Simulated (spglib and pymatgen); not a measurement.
**Sn3Ir2Se3 in R-3**

Space group R-3, hexagonal axes (No. 148); a = 12.7602 Å, b = 12.7602 Å, c = 15.6519 Å, α = 90.00°, β = 90.00°, γ = 120.00°

| atom | site | symmetry | x | y | z |
|---|---|---|---|---|---|
| Sn | 18f | 1 | 0.0102 | 0.1714 | 0.3394 |
| Sn | 18f | 1 | 0.2727 | 0.0616 | 0.0599 |
| Ir | 6c | 3. | 0.0000 | 0.0000 | 0.2459 |
| Ir | 18f | 1 | 0.1668 | 0.3331 | 0.0883 |
| Se | 18f | 1 | 0.1815 | 0.1641 | 0.1655 |
| Se | 18f | 1 | 0.1180 | 0.3855 | 0.2330 |

Question: Can this crystal be polar, piezoelectric or chiral, and how many independent tensor components has it?

Answer: 
* **Point group**: -3
* **Centre of inversion**: yes
* **Chiral (Sohncke) group**: no
* **Spontaneous polarisation**: forbidden
* **Dielectric tensor**: 2 independent; non-zero ε11, ε22, ε33
* **Piezoelectric tensor**: all zero
* **Elastic tensor**: 7 independent; non-zero C11, C12, C13, C14, C15, C22, C23, C24, C25, C33, C44, C46, C55, C56, C66

(Cartesian frame: a along x, b in the xy plane; Voigt indices.)

Coordinates from mp-1194504 of the Materials Project (computed, not measured). By spglib and pymatgen, symprec 0.01 Å.
